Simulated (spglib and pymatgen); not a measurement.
Simulated powder pattern, Cu Kα, λ = 1.54184 Å (kinematic, ideal powder, no thermal factors, no anomalous dispersion; the 14 strongest lines at most, above 1 %, up to 2θ = 90°):

```
2θ (°)  I/Imax (%)
------  ----------
22.01           36
22.28           63
31.14          100
31.48           40
31.89           91
31.93           45
38.50           16
38.75           24
39.74           15
44.90           25
45.46           43
55.86           18
55.94           22
57.34           18
```

Problem. Which structure gives this pattern?
A) ScMnO3, P2₁/c (No. 14), a = 5.1167 Å, b = 5.4225 Å, c = 9.0992 Å, α = γ = 90.00°, β = 119.96°
B) MnBiO3, Cc (No. 9), a = 9.6849 Å, b = 5.6829 Å, c = 9.9845 Å, α = γ = 90.00°, β = 110.48°
C) YMnO3, Pnma (No. 62), a = 5.8895 Å, b = 7.4955 Å, c = 5.3362 Å, α = β = γ = 90.00°
D) MnBiO3, Pnma (No. 62), a = 5.7373 Å, b = 7.7566 Å, c = 5.6029 Å, α = β = γ = 90.00°

Solution. B, MnBiO3, Cc (No. 9), a = 9.6849 Å, b = 5.6829 Å, c = 9.9845 Å, α = γ = 90.00°, β = 110.48°

Other candidates: YMnO3, DFT-relaxed, Materials Project mp-20699; MnBiO3, DFT-relaxed, Materials Project mp-1105271; ScMnO3, DFT-relaxed, Materials Project mp-1105811.

Coordinates from mp-1106239 of the Materials Project (computed, not measured). By spglib and pymatgen, symprec 0.01 Å.
